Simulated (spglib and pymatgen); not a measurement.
# Er$_{3}$FeSi$_{3}$: a form to analyse

Consider the following.

```xyz
14
Lattice="5.1799 -2.0561 0.0000 5.1799 2.0561 0.0000 -4.8327 0.0000 12.4382" Properties=species:S:1:pos:R:3 pbc="T T T"
Er    -1.1223     0.0000     9.5809
Er     6.6494     0.0000     2.8573
Er     1.9223     0.0000     7.7095
Er     3.6048     0.0000     4.7288
Er     1.7796     0.0000    11.4291
Er     3.7475     0.0000     1.0091
Fe     0.5463     0.0000     5.1760
Fe     4.9807     0.0000     7.2622
Si     6.6433     0.0000     5.6751
Si    -1.1163     0.0000     6.7632
Si     4.7023     0.0000    11.4955
Si     0.8247     0.0000     0.9427
Si     6.1190     0.0000     9.4206
Si    -0.5920     0.0000     3.0176
```

### Question
Determine the space group and list the independent atoms.

### Answer
Monoclinic, point group 2/m, Pearson symbol mS28; the primitive cell holds 14 atoms. Sites, in one of the equivalent choices of origin:

Space group C2/m (No. 12); a = 10.3597 Å, b = 4.1123 Å, c = 13.3441 Å, α = γ = 90.00°, β = 111.23°

| atom | site | symmetry | x | y | z |
|---|---|---|---|---|---|
| Er | 4i | m | 0.2490 | 0.5000 | 0.2297 |
| Er | 4i | m | 0.0253 | 0.5000 | 0.3802 |
| Er | 4i | m | 0.3996 | 0.0000 | 0.0811 |
| Fe | 4i | m | 0.2469 | 0.0000 | 0.4161 |
| Si | 4i | m | 0.1459 | 0.0000 | 0.5437 |
| Si | 4i | m | 0.1150 | 0.0000 | 0.0758 |
| Si | 4i | m | 0.0560 | 0.0000 | 0.2426 |

The structure is the DFT-relaxed one (GGA, GGA+U or r2SCAN) of Materials Project entry mp-12837. By spglib and pymatgen, symprec 0.01 Å.
